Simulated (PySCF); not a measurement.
Gas-phase reaction: 2 TiCl₃NH₂ + Cl₂ = 2 TiCl₄ + 2 H₂ + N₂

Energies from PySCF, thermal terms from the rigid-rotor harmonic-oscillator model, ideal gas at 1 bar. † marks an energy on the PBE0/def2-TZVP geometry and frequencies; other levels use their own. All species are closed-shell singlets. B3LYP is the form with VWN-RPA correlation. TiCl₃NH₂: computed as isolated molecules; such fragments, hydroxides, amides, oligomers or adducts are transient or little studied in the gas.

B3LYP/def2-TZVP† gives ΔH°(298 K) = -210 kJ.

**Question.** What do PBE0/def2-TZVP, BLYP/def2-TZVP†, LDA/def2-TZVP† give?

**Answer.** PBE0/def2-TZVP: -174 kJ; BLYP/def2-TZVP†: -234 kJ; LDA/def2-TZVP†: -102 kJ. For scale, ΔH°(298 K) is -210 kJ at this level, -195 kJ at ωB97M-V/def2-TZVP†, and runs from -290 to -102 kJ over the 17 levels computed.
